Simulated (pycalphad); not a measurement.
Phase fractions of Al-22.01Zn-1.175Sn (wt.%)

All values are pycalphad results on the COST 507 light-alloy database (1999) (1 atm), not direct measurements. These are 1990s assessments: newer ones move some temperatures and phases. Phase fractions are per mole of atoms.

```csv
T (K),LIQUID,FCC_A1,HCP_ZN,BCT_A5
900,1.000,-,-,-
860,0.238,0.762,-,-
820,0.047,0.953,-,-
780,0.018,0.982,-,-
740,?,?,-,-
700,0.008,0.992,-,-
660,0.006,0.994,-,-
620,0.005,0.995,-,-
580,0.005,0.995,-,-
540,0.004,0.996,-,-
500,0.004,0.967,0.029,-
460,-,0.939,0.058,0.003
420,-,0.921,0.075,0.003
380,-,0.910,0.087,0.003
```

Task: Complete the blanks.

Result: 
- 740, LIQUID: 0.011
- 740, FCC_A1: 0.989

FCC_A1 is fcc; HCP_ZN is hcp (Zn); BCT_A5 is bct (Sn).
